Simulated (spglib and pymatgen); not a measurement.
```cif
data_Cu6Si2
_chemical_formula_sum 'Si2 Cu6'
_space_group_name_H-M_alt 'P63/mmc'
_space_group_IT_number 194
_space_group_name_Hall '-P 6c 2c'
_cell_length_a 5.13507
_cell_length_b 5.13507
_cell_length_c 4.07458
_cell_angle_alpha 90.000
_cell_angle_beta 90.000
_cell_angle_gamma 120.000
loop_
_atom_site_label
_atom_site_type_symbol
_atom_site_symmetry_multiplicity
_atom_site_Wyckoff_symbol
_atom_site_fract_x
_atom_site_fract_y
_atom_site_fract_z
_atom_site_occupancy
Si1 Si 2 d 0.66667 0.33333 0.25000 1
Cu1 Cu 6 h 0.16796 0.33592 0.25000 1
```

What layers does a cut along (001) meet, and what is the surface unit cell?

Surface mesh 5.135 Å × 5.135 Å, angle 120.0°, area 22.84 Å². The stacking repeats (up to a lateral shift) every 4.075 Å. Layers (atoms within 0.1 Å grouped), per mesh:

```json
[
 {"layer": "1", "height (Å)": "0.00", "atoms": "Cu3 Si", "gap to next (Å)": "2.04"},
 {"layer": "2", "height (Å)": "2.04", "atoms": "Cu3 Si", "gap to next (Å)": "2.04"}
]
```

The structure is the DFT-relaxed one (GGA, GGA+U or r2SCAN) of Materials Project entry mp-867317. By spglib and pymatgen, symprec 0.01 Å.
